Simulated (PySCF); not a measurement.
Gas-phase reaction: GaH3.NH3 ⇌ GaH3 + 2 H + NH

Computed with PySCF (xtb for GFN2) and rigid-rotor harmonic-oscillator thermochemistry at 1 bar. † marks an energy on the PBE0/def2-TZVP geometry and frequencies; other levels use their own. CCSD(T) freezes the core. 6-31G* has spherical d functions here. Open shells (unrestricted): H (multiplicity 2), NH (multiplicity 3); the rest are closed-shell singlets. GFN2 has no spin-polarisation term. B3LYP is the form with VWN-RPA correlation. Ga: all electrons, no relativistic terms. Adducts (GaH3.NH3) have no counterpoise correction, and HF, PBE, BLYP, B3LYP and PBE0 lack dispersion. GaH3.NH3, GaH3: computed as isolated molecules; such fragments, hydroxides, amides, oligomers or adducts are transient or little studied in the gas. CCSD(T) isn't extrapolated to the basis-set limit; its ΔH°(298 K) is 882.0 kJ in def2-SVP and 910.2 kJ in def2-TZVPP. The harmonic model lacks anharmonicity and excited electronic states, which grow with temperature; levels with a mode under 35 cm⁻¹ are left out. Soft modes under 120 cm⁻¹ make the harmonic entropy rough for GaH3.NH3.

ΔH° and ΔS° at 298 K: B3LYP/6-31G* 900 kJ, 345 J/K; CCSD(T)/def2-SVP† 882 kJ, 345 J/K; CCSD(T)/def2-TZVPP† 910 kJ, 345 J/K; GFN2-xTB 1209 kJ, 344 J/K; M06-2X/def2-TZVP† 921 kJ, 345 J/K; r2SCAN/def2-TZVP† 909 kJ, 345 J/K.

**Question.** With the heat capacities included, give log10 K (1 bar) at 600, 800, 1000, 2000, 2500 K from B3LYP/6-31G*, CCSD(T)/def2-SVP†, CCSD(T)/def2-TZVPP†, GFN2-xTB, M06-2X/def2-TZVP†, r2SCAN/def2-TZVP†.

**Answer.** 
```csv
T (K),B3LYP/6-31G*,CCSD(T)/def2-SVP†,CCSD(T)/def2-TZVPP†,GFN2-xTB,M06-2X/def2-TZVP†,r2SCAN/def2-TZVP†
600,-60.0,-58.5,-60.9,-87.0,-61.8,-60.8
800,-40.3,-39.1,-40.9,-60.5,-41.6,-40.8
1000,-28.4,-27.4,-28.9,-44.6,-29.5,-28.8
2000,-4.6,-4.1,-4.9,-12.8,-5.2,-4.8
2500,0.1,0.5,-0.1,-6.5,-0.3,-0.1
```
